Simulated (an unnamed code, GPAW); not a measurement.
# Optical response of TePt2Se (model structure)

Aim: the dielectric function of TePt2Se (model structure), and the optical constants that follow from it. The cell was made here by substitution or stacking, whether or not such a phase is known. It was built so: 1 of the 2 Te atoms of the cell replaced by Se in the P6_3/mmc structure of TePt. The cell is first relaxed with the unnamed code.

Calculated with GPAW 26.7.0; DFT, RPBE, plane-wave PAW (GPAW data sets), scalar-relativistic, RPA, optical limit.

### Step 1. The structure

The structure is hexagonal, space group P-6m2 (No. 187). The conventional cell has a = 3.989 Å, b = 3.989 Å, c = 5.285 Å, α = 90.00°, β = 90.00°, γ = 120.00°. Nearest to Pt lie 2 Pt at 2.64 Å and 3 Se at 2.66 Å and 3 Te at 2.66 Å. Te has 6 Pt at 2.66 Å nearest. Nearest to Se lie 6 Pt at 2.66 Å. 1 of the 2 Te atoms of the cell replaced by Se in the P6_3/mmc structure of TePt. Farther neighbours and most contacts between anions are not listed.

Coordinates:

```cif
data_structure
_symmetry_space_group_name_H-M 'P-6m2'
_symmetry_Int_Tables_number 187
_cell_length_a 3.9895
_cell_length_b 3.9895
_cell_length_c 5.2850
_cell_angle_alpha 90.000
_cell_angle_beta 90.000
_cell_angle_gamma 120.000
_cell_volume 72.85
loop_
_atom_site_label
_atom_site_type_symbol
_atom_site_symmetry_multiplicity
_atom_site_Wyckoff_symbol
_atom_site_fract_x
_atom_site_fract_y
_atom_site_fract_z
_atom_site_occupancy
Pt1 Pt 2 g 0.00000 0.00000 0.25000 1
Te1 Te 1 c 0.33333 0.66667 0.00000 1
Se1 Se 1 f 0.66667 0.33333 0.50000 1
```

### Step 2. Relaxation

Spectra hang on bond lengths, so the cell is first brought to its minimum.

This step: DFT, RPBE, plane-wave PAW, default files, scalar-relativistic, relaxation (unnamed code).

Input file input.yaml:

```yaml
crystal:
  lattice:
    - [3.9894704408, 0.0, 0.0]
    - [-1.9947352204, 3.4549827493, 0.0]
    - [0.0, 0.0, 5.28500511]
  atoms:
    - { symbol: Pt, position: [0.0, 0.0, 0.5] }
    - { symbol: Pt, position: [0.0, 0.0, 0.0] }
    - { symbol: Te, position: [0.3333333333, 0.6666666667, 0.25] }
    - { symbol: Se, position: [0.6666666667, 0.3333333333, 0.75] }
kpoints:
  mp_grid: { grid: [7, 7, 4] }
scf:
  occupations: { method: fermi_dirac, width: 0.05 }
hamiltonian:
  xc: rpbe
output:
  forces: true
  stress: true
  write_density: true
  write_potential: true
  elf: true
  volumetric_format: npy
relax:
  f_tol: 0.02
  max_steps: 50
  cell: {}
```

Command:

```console
dft run input.yaml --threads 1 --pin off --max-ram 4096MiB --backend cpu --events-out ev --progress --plain --runs-dir out
```

Numbers of over 12 decimals in the logs are rounded to 6 here.

The program printed:

```text
Engine: dft, x86_64-unknown-linux-gnu
Pseudopotentials: kind: paw
Pseudopotential: Pt, paw, valence charge 18, recommended cutoff 420 eV (normal), Pt.paw
Pseudopotential: Te, paw, valence charge 16, recommended cutoff 420 eV (normal), Te.paw
Pseudopotential: Se, paw, valence charge 16, recommended cutoff 420 eV (normal), Se.paw
Functional definition: RPBE
  parameter kappa = 0.804
  parameter beta = 0.066725
  exchange = rpbe_x(kappa = kappa, mu = beta*pi^2/3)
  correlation = pbe_c(beta = beta)
Crystal: 4 atoms, lattice volume = 72.846 Å³
Basis set: ecut = 420 eV, 1421 PW (Γ), exchange–correlation on 54×54×72 points (8 copies of the dense FFT grid, shifted against one another)
Bands: 41, of which v1, the nominal top of the filled ones, is band 34 counted from 1 (33 counted from 0)
Symmetry: 12 space group operations
Space group: P-6m2 (ITA 187), of the structure as read, at distance tolerance 4.2e-5 Å
k-points: 24 of 196 (time reversal used)
Non-local potential: Pt, projectors of the file, l = 0: 3, l = 1: 2, l = 2: 2, l = 3: 1
Non-local potential: Te, projectors of the file, l = 0: 2, l = 1: 2, l = 2: 2, l = 3: 2
Non-local potential: Se, projectors of the file, l = 0: 2, l = 1: 2, l = 2: 3, l = 3: 1
PAW form: soft (Blöchl's): semilocal exchange-correlation on the pseudo side does not see the compensation charge
PAW frozen core: Pt, regenerated for the run's functional, and the local potential with it (the file was generated under x = pbe(κ = 0.804, μ = 0.219515), c = pbe(β = 0.066725))
PAW frozen core: Te, regenerated for the run's functional, and the local potential with it (the file was generated under x = pbe(κ = 0.804, μ = 0.219515), c = pbe(β = 0.066725))
PAW frozen core: Se, regenerated for the run's functional, and the local potential with it (the file was generated under x = pbe(κ = 0.804, μ = 0.219515), c = pbe(β = 0.066725))
PAW one-centre angular grid: Pt, 590 points (default); XC on 64 Gauss nodes
PAW one-centre angular grid: Te, 590 points (default); XC on 64 Gauss nodes
PAW one-centre angular grid: Se, 590 points (default); XC on 64 Gauss nodes
Initial density: superposition of atomic densities (neutral atoms: chi_scale 0, normalization atom), corrected by the library's trained network
Initial wavefunctions: pseudopotential atomic-orbital guess
Functional: x = rpbe, c = pbe(β = 0.066725)
SCF iter   1: F=—  HF=-37537.087197 eV  |F-HF|=—  |Δ(HF+E_count)|=         —  Δρ=4.10e-3  dr2=4.82e-3  ethr=1.77e-3  ⟨swp⟩=6.2  Hψ=3777  notcnv=0
preconditioner: auto → LDOS  [metal: Δε(μ)=0.033 eV  Ē_g=9.736 eV  σ=0.050 eV  W_gap=0.16  n_scr=22 (ndim 8)  ℏωp=24.6 eV  f_vac=0.018  D(μ)=2.65/eV (n_scr^D=22)  β→1.0]
SCF iter   2: F=—  HF=-37537.089294 eV  |F-HF|=—  |Δ(HF+E_count)|=   2.10e-3  Δρ=8.61e-4  dr2=1.12e-3  ethr=7.08e-6  ⟨swp⟩=2.0  Hψ=1690  notcnv=0  defer=32
SCF iter   3: F=—  HF=-37537.089171 eV  |F-HF|=—  |Δ(HF+E_count)|=   1.24e-4  Δρ=6.18e-4  dr2=6.32e-4  ethr=1.65e-6  ⟨swp⟩=2.0  Hψ=1717  notcnv=0  defer=32
SCF iter   4: F=—  HF=-37537.089023 eV  |F-HF|=—  |Δ(HF+E_count)|=   1.47e-4  Δρ=2.09e-4  dr2=7.56e-5  ethr=9.29e-7  ⟨swp⟩=2.0  Hψ=1245  notcnv=0  defer=32
SCF iter   5: F=—  HF=-37537.088963 eV  |F-HF|=—  |Δ(HF+E_count)|=   5.99e-5  Δρ=6.51e-5  dr2=6.38e-6  ethr=1.11e-7  ⟨swp⟩=2.0  Hψ=1567  notcnv=0  defer=32
SCF iter   6: F=—  HF=-37537.088962 eV  |F-HF|=—  |Δ(HF+E_count)|=   1.59e-6  Δρ=1.03e-5  dr2=1.44e-7  ethr=9.38e-9  ⟨swp⟩=2.0  Hψ=1307  notcnv=0  defer=32
SCF iter   7: F=-37537.088962 eV  HF=-37537.088962 eV  |F-HF|=1.53e-10  |Δ(HF+E_count)|=   2.35e-8  Δρ=1.63e-6  dr2=1.55e-9  ethr=1.47e-10  ⟨swp⟩=8.0  Hψ=5810  notcnv=0
SCF 1 converged in 7 iterations: F = -37537.088962 eV  dr2 = 1.55e-9
  greatest PAW one-centre occupation: 1.000 electrons in one spin orbital (limit 2), on the Pt atom at site 1 (counted from 0), in its partial waves of l = 0
relax step   1: F+E_penalty+E_count = -37537.08896171 eV  Δ(F+E_penalty+E_count) = +0.000e0 eV  max|allowed force component| = 8.215e-1 eV/Å  Δτ_max = 0.0000 Å  P = +26.078 GPa  Ω = 72.846 Å³  (7 SCF iters, dr2 threshold 1.00e-7 eV, accepted)
Crystal: 4 atoms, lattice volume = 82.418 Å³
Basis set: ecut = 420 eV, 1591 PW (Γ), exchange–correlation on 54×54×72 points (8 copies of the dense FFT grid, shifted against one another)
Initial density: handed on by an earlier stage of this run
Initial wavefunctions: those handed on with the density
iter 1 solved again at ethr=1.27e-4 eV; its pass at ethr=3.10e-3 eV (dr2=8.60e-2 eV) is discarded
SCF iter   1: F=—  HF=-37537.924777 eV  |F-HF|=—  |Δ(HF+E_count)|=         —  Δρ=7.79e-3  dr2=8.68e-2  ethr=1.27e-4  ⟨swp⟩=1.9  Hψ=5748  notcnv=0
preconditioner: auto → LDOS  [metal: Δε(μ)=0.049 eV  Ē_g=8.857 eV  σ=0.050 eV  W_gap=0.24  n_scr=22 (ndim 8)  ℏωp=23.1 eV  f_vac=0.039  D(μ)=3.21/eV (n_scr^D=22)  β→1.0]
SCF iter   2: F=—  HF=-37537.918297 eV  |F-HF|=—  |Δ(HF+E_count)|=   6.48e-3  Δρ=3.45e-3  dr2=1.65e-2  ethr=1.27e-4  ⟨swp⟩=2.6  Hψ=1516  notcnv=0
SCF iter   3: F=—  HF=-37537.915484 eV  |F-HF|=—  |Δ(HF+E_count)|=   2.81e-3  Δρ=1.83e-3  dr2=7.34e-3  ethr=2.42e-5  ⟨swp⟩=2.0  Hψ=1943  notcnv=0  defer=3
SCF iter   4: F=—  HF=-37537.913956 eV  |F-HF|=—  |Δ(HF+E_count)|=   1.53e-3  Δρ=8.11e-4  dr2=1.43e-3  ethr=1.08e-5  ⟨swp⟩=2.0  Hψ=1269  notcnv=0  defer=3
SCF iter   5: F=—  HF=-37537.913672 eV  |F-HF|=—  |Δ(HF+E_count)|=   2.84e-4  Δρ=1.75e-4  dr2=6.21e-5  ethr=2.10e-6  ⟨swp⟩=2.0  Hψ=1367  notcnv=0  defer=3
SCF iter   6: F=—  HF=-37537.913676 eV  |F-HF|=—  |Δ(HF+E_count)|=   3.45e-6  Δρ=4.62e-5  dr2=2.99e-6  ethr=9.13e-8  ⟨swp⟩=2.0  Hψ=1676  notcnv=0  defer=3
SCF iter   7: F=-37537.913675 eV  HF=-37537.913675 eV  |F-HF|=3.44e-8  |Δ(HF+E_count)|=   6.53e-7  Δρ=1.24e-5  dr2=8.14e-8  ethr=5.88e-10  ⟨swp⟩=9.4  Hψ=8447  notcnv=0
SCF 2 converged in 7 iterations: F = -37537.913675 eV  dr2 = 8.14e-8
relax step   2: F+E_penalty+E_count = -37537.91367514 eV  Δ(F+E_penalty+E_count) = -8.247e-1 eV  max|allowed force component| = 2.079e-1 eV/Å  Δτ_max = 0.0303 Å  P = +3.483 GPa  Ω = 82.418 Å³  energy of the carried Pulay correction = -3.175e-3 eV  (7 SCF iters, dr2 threshold 4.00e-7 eV, accepted)
Crystal: 4 atoms, lattice volume = 84.101 Å³
Basis set: ecut = 420 eV, 1621 PW (Γ), exchange–correlation on 54×54×72 points (8 copies of the dense FFT grid, shifted against one another)
iter 1 solved again at ethr=2.33e-6 eV; its pass at ethr=3.10e-3 eV (dr2=1.59e-3 eV) is discarded
SCF iter   1: F=—  HF=-37537.938051 eV  |F-HF|=—  |Δ(HF+E_count)|=         —  Δρ=1.16e-3  dr2=1.76e-3  ethr=2.33e-6  ⟨swp⟩=2.1  Hψ=5324  notcnv=0
preconditioner: auto → LDOS  [metal: Δε(μ)=0.050 eV  Ē_g=8.695 eV  σ=0.050 eV  W_gap=0.24  n_scr=22 (ndim 8)  ℏωp=22.9 eV  f_vac=0.035  D(μ)=3.39/eV (n_scr^D=22)  β→1.0]
SCF iter   2: F=—  HF=-37537.937859 eV  |F-HF|=—  |Δ(HF+E_count)|=   1.92e-4  Δρ=3.70e-4  dr2=1.52e-4  ethr=2.33e-6  ⟨swp⟩=2.0  Hψ=1309  notcnv=0
SCF iter   3: F=—  HF=-37537.937880 eV  |F-HF|=—  |Δ(HF+E_count)|=   2.12e-5  Δρ=2.39e-4  dr2=1.19e-4  ethr=2.24e-7  ⟨swp⟩=2.0  Hψ=1751  notcnv=0
SCF iter   4: F=—  HF=-37537.937851 eV  |F-HF|=—  |Δ(HF+E_count)|=   2.91e-5  Δρ=5.29e-5  dr2=3.86e-6  ethr=1.75e-7  ⟨swp⟩=2.0  Hψ=1316  notcnv=0
SCF iter   5: F=-37537.937850 eV  HF=-37537.937851 eV  |F-HF|=2.27e-7  |Δ(HF+E_count)|=   2.70e-7  Δρ=1.40e-5  dr2=2.32e-7  ethr=5.88e-10  ⟨swp⟩=7.4  Hψ=7737  notcnv=0
SCF 3 converged in 5 iterations: F = -37537.937850 eV  dr2 = 2.32e-7
  greatest PAW one-centre occupation: 1.000 electrons in one spin orbital (limit 2), on the Pt atom at site 0 (counted from 0), in its partial waves of l = 0
relax step   3: F+E_penalty+E_count = -37537.93785044 eV  Δ(F+E_penalty+E_count) = -2.418e-2 eV  max|allowed force component| = 1.045e-1 eV/Å  Δτ_max = 0.0045 Å  P = +0.904 GPa  Ω = 84.101 Å³  energy of the carried Pulay correction = -3.693e-3 eV  (5 SCF iters, dr2 threshold 4.00e-7 eV, accepted)
[...]
relax step   4: F+E_penalty+E_count = -37537.94037178 eV  Δ(F+E_penalty+E_count) = -2.521e-3 eV  max|allowed force component| = 1.561e-2 eV/Å  Δτ_max = 0.0061 Å  P = -0.096 GPa  Ω = 84.788 Å³  energy of the carried Pulay correction = -3.902e-3 eV  (5 SCF iters, dr2 threshold 4.00e-7 eV, accepted)
[...]
relax step   5: F+E_penalty+E_count = -37537.94044947 eV  Δ(F+E_penalty+E_count) = -7.770e-5 eV  max|allowed force component| = 7.541e-4 eV/Å  Δτ_max = 0.0008 Å  P = +0.000 GPa  Ω = 84.723 Å³  energy of the carried Pulay correction = -3.882e-3 eV  (4 SCF iters, dr2 threshold 8.28e-8 eV, accepted)
Basis set: ecut = 420 eV, 1645 PW (Γ), exchange–correlation on 60×60×80 points (8 copies of the dense FFT grid, shifted against one another)
Initial wavefunctions: pseudopotential atomic-orbital guess (no wavefunctions were taken with the density)
iter 1 solved again at ethr=1.66e-7 eV; its pass at ethr=3.10e-3 eV (dr2=1.13e-4 eV) is discarded
SCF iter   1: F=—  HF=-37537.934789 eV  |F-HF|=—  |Δ(HF+E_count)|=         —  Δρ=9.53e-4  dr2=2.38e-5  ethr=1.66e-7  ⟨swp⟩=3.9  Hψ=6298  notcnv=0
preconditioner: auto → LDOS  [metal: Δε(μ)=0.052 eV  Ē_g=8.643 eV  σ=0.050 eV  W_gap=0.25  n_scr=22 (ndim 8)  ℏωp=22.8 eV  f_vac=0.035  D(μ)=3.53/eV (n_scr^D=22)  β→1.0]
SCF iter   2: F=—  HF=-37537.943357 eV  |F-HF|=—  |Δ(HF+E_count)|=   8.57e-3  Δρ=4.31e-5  dr2=1.85e-6  ethr=3.50e-8  ⟨swp⟩=2.3  Hψ=1842  notcnv=0
SCF iter   3: F=—  HF=-37537.943354 eV  |F-HF|=—  |Δ(HF+E_count)|=   2.67e-6  Δρ=1.58e-5  dr2=3.55e-7  ethr=2.72e-9  ⟨swp⟩=2.0  Hψ=1486  notcnv=0
SCF iter   4: F=—  HF=-37537.943354 eV  |F-HF|=—  |Δ(HF+E_count)|=   4.23e-7  Δρ=1.01e-5  dr2=1.74e-7  ethr=5.22e-10  ⟨swp⟩=2.0  Hψ=1751  notcnv=0
SCF iter   5: F=—  HF=-37537.943354 eV  |F-HF|=—  |Δ(HF+E_count)|=   5.60e-9  Δρ=2.75e-6  dr2=9.37e-9  ethr=2.56e-10  ⟨swp⟩=2.0  Hψ=1746  notcnv=0
SCF iter   6: F=—  HF=-37537.943354 eV  |F-HF|=—  |Δ(HF+E_count)|=   2.51e-9  Δρ=5.91e-7  dr2=3.02e-10  ethr=1.38e-11  ⟨swp⟩=2.0  Hψ=1451  notcnv=0
SCF iter   7: F=-37537.943354 eV  HF=-37537.943354 eV  |F-HF|=7.28e-12  |Δ(HF+E_count)|=  4.07e-10  Δρ=1.27e-7  dr2=1.75e-11  ethr=1.00e-12  ⟨swp⟩=6.9  Hψ=4717  notcnv=0
SCF 6 converged in 7 iterations: F = -37537.943354 eV  dr2 = 1.75e-11
relax step   6: F+E_penalty+E_count = -37537.94335431 eV  Δ(F+E_penalty+E_count) = -2.905e-3 eV  max|allowed force component| = 8.032e-4 eV/Å  Δτ_max = 0.0000 Å  P = +0.003 GPa  Ω = 84.723 Å³  stress off target by 1.36e-2 GPa  SCF on the basis re-selected at this cell (its energy is not comparable with the rows above)  (7 SCF iters)
basis re-selected at this cell: Δ(F+E_penalty+E_count) = -2.905e-3 eV, ΔP = +0.003 GPa vs the last step (what re-selecting the basis moved, of the pressure what is left beyond the Pulay correction that the steps carried, after the strain that the cell walked since its last selection, with what the two solves' SCF thresholds leave and, on support functions, any second-order correction that the steps lacked; it is no measure of the basis error at this ecutwfc). The dense FFT grid was sized anew with the basis: this SCF ran on 30×30×40 points, the steps before it on 27×27×36, so part of this shift can come from that change (see relax.cell in the input reference). [rest of the remark cut]
SCF converged after 7 iterations
Free energy (F): -37537.943354 eV
Harris-Foulkes:  -37537.943354 eV  (|F-HF|=7.28e-12)
Internal energy: -37537.916752 eV  (E = F + TS)
E sigma→0 (E₀):  -37537.930053 eV
Entropy (-TS):   -0.026603 eV (-6.651 meV/atom)
Fermi energy:    14.700498 eV
--- Per-component energies (eV) ---
  E_band       = -1030.583821
  E_kinetic    = 1573.518565
  E_local      = -7212.925176  (includes V_loc(G=0)·N_el)
  E_nonlocal   = -506.455305
  E_hartree    = 3329.520757
  E_xc         = -751.485693
  E_vxc        = -805.793886  (∫ρ·V_xc dr)
  E_paw        = -25525.736035  (= ΣΔE_a)
  E_vpaw       = -737.969181  (= ΣTr[D̂ρ^β])
  E_aug_tail   = -0.000343  (compensation charges beyond the density's cutoff)
  E_ewald      = -8443.965296
  E_core_change = -0.388226  (= ΣΔE_core)
  E_smearing   = -0.026603  (= −TS)
  E_closure    = 0.000000  (closes the sum)
  Σ components = -37537.943354   (vs F -37537.943354, Δ=0.00e0)
--- Forces (eV/Å), atoms counted from 1 ---
  atom   1  Pt     0.00000000     0.00000000     0.00080320
  atom   2  Pt    -0.00000000     0.00000000    -0.00080320
  atom   3  Te     0.00000000    -0.00000000     0.00000000
  atom   4  Se     0.00000000     0.00000000     0.00000000
  max |Σ_I F_I| component: 1.61e-16 eV/Å
--- Stress (GPa, compression-positive) ---
       -0.002503       0.000000      -0.000000
        0.000000      -0.002503       0.000000
       -0.000000       0.000000       0.013622
  P = ⅓ Tr σ = 0.0029 GPa (0.029 kbar)
--- Band table (eV; the first three rows and the last of 24) ---
  k-point 0: bands = [... 30 lower, 13.0882, 13.0882, 14.4264, 15.4428, 15.6318, 16.8948, 16.8948, 17.2010, ... 3 higher]
  k-point 1: bands = [... 30 lower, 12.8771, 13.9735, 14.2328, 14.2328, 16.6242, 16.6242, 17.2725, 18.0932, ... 3 higher]
  k-point 2: bands = [... 30 lower, 11.9100, 12.5050, 15.1892, 15.1892, 16.0847, 16.0847, 18.5614, 18.6449, ... 3 higher]
  k-point 23: bands = [... 30 lower, 12.4348, 12.7276, 13.1359, 13.3550, 16.5656, 16.5735, 17.9628, 19.1443, ... 3 higher]
--- Relaxed structure (5 steps of the walk, 5 accepted, 1 SCFs on fresh bases) ---
  F+E_penalty+E_count = -37537.94335431 eV   max|allowed force component| = 8.032e-4 eV/Å   (the final SCF, on the basis selected at the relaxed cell)
  cell:  # Å, volume = 84.7226 Å³
    - [4.173651, 0.0, -8.033011502910777e-18]
    - [-2.086826, 3.614488, 4.016505751455389e-18]
    - [-1.0641639654196766e-17, 0, 5.616122]
  atoms:
    - { symbol: Pt, position: [0, 0, 0.503861] }
    - { symbol: Pt, position: [0, 0, -0.00386115] }
    - { symbol: Te, position: [0.333333, 0.666667, 0.25] }
    - { symbol: Se, position: [0.666667, 0.333333, 0.75] }
```

Wall time 28 s (1 thread of AMD EPYC 9R14 (Zen 4), shared host); peak memory 0.47 GiB.

Step by step:

```csv
step,energy less that of the first step (eV),largest force component (eV/Å),pressure (GPa),volume (Å³)
1,0.0000,0.8215,26.08,72.85
2,-0.8247,0.2079,3.48,82.42
3,-0.8489,0.1045,0.90,84.10
4,-0.8514,0.0156,-0.10,84.79
5,-0.8515,0.0008,0.00,84.72
6*,-0.8544,0.0008,0.00,84.72
```

Relaxation steps marked * repeat the geometry before them on a plane-wave basis chosen anew for their cell, so energy and pressure can jump there.

Forces are held to the 12 operations that the run works with; a distortion that breaks them can't arise in this run.

```csv
"conventional cell, symmetrised",before,after,change
a (Å),3.989,4.174,+4.6 %
b (Å),3.989,4.174,+4.6 %
c (Å),5.285,5.616,+6.3 %
volume (Å³/atom),18.21,21.18,+16.3 %
```

The atoms that moved most (Å, as changes of fractional coordinates times the final cell):

```csv
atom,dx,dy,dz,length
Pt1,0.000,0.000,0.022,0.022
Pt2,0.000,0.000,-0.022,0.022
```

The relaxed structure:

```xyz
4
Lattice="4.1737 0.0000 0.0000 -2.0868 3.6145 0.0000 0.0000 0.0000 5.6161" Properties=species:S:1:pos:R:3 pbc="T T T"
Pt    0.0000    0.0000    2.8297
Pt    0.0000    0.0000   -0.0217
Te    0.0000    2.4097    1.4040
Se    2.0868    1.2048    4.2121
```

The relaxation ends with a largest force component of 8.0e-4 eV/Å and a pressure of 0.00 GPa.

[end of part 1 of 2]

[Machine, clock and banner lines and Python warnings are left out of the logs.]

[Logs are printed without paths, hosts, clocks, repeated set-up lines and the standing remarks that a program may print on its own settings, such as how far it seeks lower states.]

[Hosts, paths, dates, database ids (printed as entryN), source tags and the programs' standing remarks are cut or masked in the printed files.]
